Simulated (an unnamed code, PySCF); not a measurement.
The pair A = AsH3 (SMILES [AsH3]) (first 4 atoms), B = CH5N (SMILES CN); geometry from B3LYP-D3(BJ)/def2-TZVP.
(charge 0, multiplicity 1):
```xyz
11

As     0.32978     0.00290     0.65631
H     -0.59849     1.20804     0.64692
H      0.94950     0.40042    -0.69106
H      1.40810     0.74500     1.43212
C      0.47755    -0.57921     4.31731
N     -0.63548     0.11153     3.66777
H      1.35299     0.07179     4.31410
H      0.73284    -1.46747     3.73750
H      0.28846    -0.88997     5.35283
H     -0.87818     0.95984     4.16475
H     -1.46264    -0.47226     3.64792
```

Frozen-core correlation. Filled d and f shells under p-block atoms count as core. CBS(a, b) extrapolates the correlation energy as X⁻³ and adds the Hartree–Fock energy of set b. MP2 and its Hartree–Fock in aug-cc-pVTZ are density fitted.

Codes used: unnamed code (Gaussian orbitals); PySCF for the dispersion terms. Each number belongs to the level named beside it.

The monomers are drawn apart, rigid, along the line of their centres of mass. Counterpoise-corrected interaction energies (kcal/mol):

```csv
level,R = 4.668 Å,R = 5.934 Å
PBE/def2-TZVPPD,-0.6150,-0.1423
PBE-D3(BJ)/def2-TZVPPD,-1.0248,-0.2489
wB97M-V/def2-TZVPPD,-0.8821,-0.2259
"MP2/CBS(aug-cc-pVDZ, aug-cc-pVTZ) + ΔCCSD(T)/aug-cc-pVDZ",-0.8992,-0.2295
```

R is the distance of the centres of mass. Find the local exponent m of E ∝ R⁻ᵐ between the two points.


m = ln(E₁/E₂)/ln(R₂/R₁): PBE/def2-TZVPPD 6.1; PBE-D3(BJ)/def2-TZVPPD 5.9; wB97M-V/def2-TZVPPD 5.7; MP2/CBS(aug-cc-pVDZ, aug-cc-pVTZ) + ΔCCSD(T)/aug-cc-pVDZ 5.7. For scale, two fixed dipoles give m = 3, dipole and quadrupole 4, quadrupoles 5, and dispersion or dipole-induced dipole 6 at long range; at these distances several terms mix, and what is left of overlap and damping shifts m, so it need not match one of them.

The unnamed code is a program for electronic structure.
